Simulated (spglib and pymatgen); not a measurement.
```cif
data_K2O16V8
_chemical_formula_sum 'K2 V8 O16'
_space_group_name_H-M_alt 'I4/m'
_space_group_IT_number 87
_space_group_name_Hall '-I 4'
_cell_length_a 10.23442
_cell_length_b 10.23442
_cell_length_c 2.92083
_cell_angle_alpha 90.000
_cell_angle_beta 90.000
_cell_angle_gamma 90.000
loop_
_atom_site_label
_atom_site_type_symbol
_atom_site_symmetry_multiplicity
_atom_site_Wyckoff_symbol
_atom_site_fract_x
_atom_site_fract_y
_atom_site_fract_z
_atom_site_occupancy
K1 K 2 b 0.00000 0.00000 0.50000 1
V1 V 8 h 0.16779 0.35121 0.00000 1
O1 O 8 h 0.20030 0.15479 0.00000 1
O2 O 8 h 0.46023 0.16520 0.00000 1
```

Which lines does a powder of this crystal give with Ag Kα radiation (λ = 0.560885 Å)?

Simulated powder pattern, Ag Kα, λ = 0.560885 Å (kinematic, ideal powder, no thermal factors, no anomalous dispersion; the 30 strongest lines at most, above 1 %, up to 2θ = 30°):

```json
[
 {"2θ (°)": "4.44", "d (Å)": "7.237", "I/Imax (%)": "26", "hkl": "(110)"},
 {"2θ (°)": "6.28", "d (Å)": "5.117", "I/Imax (%)": "33", "hkl": "(200)"},
 {"2θ (°)": "8.89", "d (Å)": "3.618", "I/Imax (%)": "12", "hkl": "(220)"},
 {"2θ (°)": "9.94", "d (Å)": "3.236", "I/Imax (%)": "100", "hkl": "(310)+(130)"},
 {"2θ (°)": "11.46", "d (Å)": "2.809", "I/Imax (%)": "4.4", "hkl": "(101)"},
 {"2θ (°)": "12.59", "d (Å)": "2.559", "I/Imax (%)": "13", "hkl": "(400)"},
 {"2θ (°)": "13.08", "d (Å)": "2.462", "I/Imax (%)": "64", "hkl": "(211)+(121)"},
 {"2θ (°)": "14.08", "d (Å)": "2.288", "I/Imax (%)": "15", "hkl": "(420)+(240)"},
 {"2θ (°)": "14.52", "d (Å)": "2.219", "I/Imax (%)": "42", "hkl": "(301)"},
 {"2θ (°)": "15.84", "d (Å)": "2.036", "I/Imax (%)": "6.5", "hkl": "(231)+(321)"},
 {"2θ (°)": "16.06", "d (Å)": "2.007", "I/Imax (%)": "8.2", "hkl": "(150)+(510)"},
 {"2θ (°)": "17.05", "d (Å)": "1.891", "I/Imax (%)": "42", "hkl": "(141)+(411)"},
 {"2θ (°)": "17.83", "d (Å)": "1.809", "I/Imax (%)": "3.4", "hkl": "(440)"},
 {"2θ (°)": "18.39", "d (Å)": "1.755", "I/Imax (%)": "2.9", "hkl": "(530)+(350)"},
 {"2θ (°)": "18.93", "d (Å)": "1.706", "I/Imax (%)": "30", "hkl": "(600)"},
 {"2θ (°)": "19.26", "d (Å)": "1.676", "I/Imax (%)": "3.4", "hkl": "(501)+(431)"},
 {"2θ (°)": "20.28", "d (Å)": "1.593", "I/Imax (%)": "49", "hkl": "(521)+(251)"},
 {"2θ (°)": "22.14", "d (Å)": "1.460", "I/Imax (%)": "14", "hkl": "(002)"},
 {"2θ (°)": "22.18", "d (Å)": "1.458", "I/Imax (%)": "6.3", "hkl": "(161)+(611)"},
 {"2θ (°)": "22.34", "d (Å)": "1.447", "I/Imax (%)": "3.6", "hkl": "(710)+(550)"},
 {"2θ (°)": "23.08", "d (Å)": "1.402", "I/Imax (%)": "39", "hkl": "(451)+(541)"},
 {"2θ (°)": "23.94", "d (Å)": "1.352", "I/Imax (%)": "3.5", "hkl": "(631)+(361)"},
 {"2θ (°)": "24.09", "d (Å)": "1.344", "I/Imax (%)": "9.4", "hkl": "(370)+(730)"},
 {"2θ (°)": "24.32", "d (Å)": "1.331", "I/Imax (%)": "14", "hkl": "(312)+(132)"},
 {"2θ (°)": "26.34", "d (Å)": "1.231", "I/Imax (%)": "3.9", "hkl": "(422)+(242)"},
 {"2θ (°)": "26.89", "d (Å)": "1.206", "I/Imax (%)": "5.1", "hkl": "(660)"},
 {"2θ (°)": "27.27", "d (Å)": "1.190", "I/Imax (%)": "3.3", "hkl": "(750)+(570)"},
 {"2θ (°)": "27.88", "d (Å)": "1.164", "I/Imax (%)": "4.9", "hkl": "(181)+(811)"},
 {"2θ (°)": "28.73", "d (Å)": "1.130", "I/Imax (%)": "6.0", "hkl": "(910)+(190)"},
 {"2θ (°)": "29.29", "d (Å)": "1.109", "I/Imax (%)": "12", "hkl": "(602)"}
]
```

Structure: Materials Project mp-29230, relaxed with DFT. Worked out with spglib and pymatgen to 0.01 Å.
